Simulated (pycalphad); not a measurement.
Computed with pycalphad from the COST 507 light-alloy database (1999), at 1 atm. The database dates from 1999; later assessments differ in places, in temperatures and in the compounds included. Amounts are mole fractions of atoms. Diffusion is slow at the low end, where real alloys seldom reach equilibrium.

**Question.** Give the equilibrium state of Cr-35.53Al (wt.%) at 525 K.

**Answer.** AL8CR5_L, fraction 0.644, with 45.4 Al wt.%; ALCR2, fraction 0.356, with 20.6 Al wt.%.

**Question.** Give the equilibrium state of Cr-35.53Al (wt.%) at 1575 K.

**Answer.** BCC_A2, fraction 0.575, with 29.0 Al wt.%; AL8CR5_H, fraction 0.425, with 45.4 Al wt.%.

Database names, with the compositions (at.%) that they take in these runs: AL8CR5_H: Al 62 Cr 38; AL8CR5_L: Al 62 Cr 38; ALCR2: Cr 67 Al 33. BCC_A2 is bcc.
